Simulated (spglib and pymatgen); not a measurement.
CeAl2: one structure

This cell was written in a non-standard basis with a shifted origin.

```yaml
crystal:
  lattice:
    - [7.94750, 3.97375, 3.97375]
    - [0.00000, -3.97375, 3.97375]
    - [-3.97375, -3.97375, -7.94750]
  atoms:
    - { symbol: Al, position: [0.22077, 0.74411, 0.05107] }
    - { symbol: Al, position: [0.72077, 0.24411, 0.05107] }
    - { symbol: Al, position: [0.47077, 0.99411, 0.55107] }
    - { symbol: Al, position: [0.47077, 0.49411, 0.05107] }
    - { symbol: Al, position: [0.97077, 0.49411, 0.05107] }
    - { symbol: Al, position: [0.97077, 0.99411, 0.05107] }
    - { symbol: Al, position: [0.47077, 0.99411, 0.05107] }
    - { symbol: Al, position: [0.97077, 0.49411, 0.55107] }
    - { symbol: Ce, position: [0.03327, 0.93161, 0.42607] }
    - { symbol: Ce, position: [0.90827, 0.05661, 0.67607] }
    - { symbol: Ce, position: [0.53327, 0.43161, 0.42607] }
    - { symbol: Ce, position: [0.40827, 0.55661, 0.67607] }
```

Problem. Reduce this cell to its standard setting and name the space group.

Solution. Cubic, point group m-3m, Pearson symbol cF24, cubic Laves (MgCu2 type) structure; the primitive cell holds 6 atoms. Sites, in one of the equivalent choices of origin:

Space group Fd-3m, origin choice 1 (No. 227); a = b = c = 7.948 Å, α = β = γ = 90.00°

```tsv
atom	site	symmetry	x	y	z
Ce	8b	-43m	0.5000	0.5000	0.5000
Al	16c	.-3m	0.1250	0.1250	0.1250
```

Coordinates from mp-2088 of the Materials Project (computed, not measured). By spglib and pymatgen, symprec 0.01 Å.
